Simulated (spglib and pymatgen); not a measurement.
Na₂Te₄O₉: a form to analyse

The cell below is in an arbitrary setting: basis, origin, orientation and order of atoms are not standard.

```
CELL_PARAMETERS angstrom
     -6.82269     3.88501    -9.73802
      4.25877     3.01109     9.73802
      4.31482     6.89610     0.00000
ATOMIC_POSITIONS crystal
  Na 0.47792 0.24612 0.12995
  Na 0.02252 0.64342 0.77525
  Na 0.96572 0.71032 0.10735
  Na 0.42112 0.31302 0.46205
  O  0.05522 0.19942 0.89795
  O  0.78442 0.15682 0.94345
  O  0.65922 0.79962 0.29385
  O  0.02772 0.14452 0.29295
  O  0.21762 0.77302 0.48135
  O  0.38842 0.75702 0.33935
  O  0.41592 0.81192 0.94435
  O  0.38522 0.04412 0.67625
  O  0.79762 0.14742 0.31015
  O  0.21592 0.80652 0.12195
  O  0.62322 0.54782 0.73765
  O  0.82042 0.40862 0.49965
  O  0.05842 0.91232 0.56105
  O  0.71592 0.32622 0.12995
  O  0.22772 0.14992 0.11535
  O  0.72772 0.63022 0.10735
  O  0.22602 0.18342 0.75595
  O  0.64602 0.80902 0.92715
  Te 0.39752 0.44062 0.79185
  Te 0.90922 0.96952 0.83145
  Te 0.53442 0.98692 0.40585
  Te 0.94962 0.21682 0.09585
  Te 0.92012 0.84512 0.42395
  Te 0.04612 0.51582 0.44545
  Te 0.49402 0.73962 0.14145
  Te 0.52352 0.11132 0.81335
```

**Question.** What is the symmetry of this crystal? Give space group, standard cell and sites.

**Answer.** Triclinic, point group -1, Pearson symbol aP30; the primitive cell holds 30 atoms. Sites, in one of the equivalent choices of origin:

Space group P-1 (No. 2); a = 6.8787 Å, b = 7.3573 Å, c = 10.4845 Å, α = 110.21°, β = 90.31°, γ = 110.39°

```csv
atom,site,symmetry,x,y,z
Na,2i,1,0.0211,0.8218,0.3645
Na,2i,1,0.4769,0.2208,0.4882
Te,2i,1,0.0261,0.3278,0.3314
Te,2i,1,0.4833,0.7959,0.1961
Te,2i,1,0.5401,0.3644,0.2133
Te,2i,1,0.0120,0.2842,0.9892
O,2i,1,0.9653,0.1594,0.1396
O,2i,1,0.9601,0.1235,0.4025
O,2i,1,0.2849,0.8607,0.0934
O,2i,1,0.3375,0.3316,0.3342
O,2i,1,0.0592,0.4966,0.8840
O,2i,1,0.6348,0.1407,0.6461
O,2i,1,0.3329,0.4995,0.1122
O,2i,1,0.3383,0.3425,0.7010
O,2i,1,0.7128,0.3114,0.3318
```

Structure: Materials Project mp-28904, relaxed with DFT. (spglib and pymatgen; tolerance 0.01 Å.)
